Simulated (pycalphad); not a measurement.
Source of the numbers: pycalphad with the COST 507 light-alloy database (1999); pressure 1 atm. These are 1990s assessments: newer ones move some temperatures and phases. Phase fractions are per mole of atoms. Diffusion is slow at the low end, where real alloys seldom reach equilibrium.

Q: Give the equilibrium state of Al-82.7Ti (at.%) at 677 °C.

A: ALM_D019, fraction 0.507, with 78.9 Ti at.%; HCP_A3, fraction 0.493, with 86.6 Ti at.%.

Database names, with the compositions (at.%) that they take in these runs: ALM_D019: Ti 77-79 Al 21-23. HCP_A3 is hcp.
